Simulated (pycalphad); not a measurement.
All values are pycalphad results on the COST 507 light-alloy database (1999) (1 atm), not direct measurements. The database dates from 1999; later assessments differ in places, in temperatures and in the compounds included. Phase fractions are per mole of atoms. Kinetics are ignored, which matters at the lower temperatures.

Problem. Give the equilibrium state of Al-84.9Mg (at.%) at 452 °C.

Solution. hcp, fraction 0.753, with 89.6 Mg at.%; liquid, fraction 0.247, with 70.7 Mg at.%.

Problem. Give the equilibrium state of Al-84.9Mg (at.%) at 77 °C.

Solution. hcp, fraction 0.646, with 99.31 Mg at.%; ALMG_GAMMA, fraction 0.354, with 58.6 Mg at.%.

Database names, with the compositions (at.%) that they take in these runs: ALMG_GAMMA: Mg 59 Al 40.
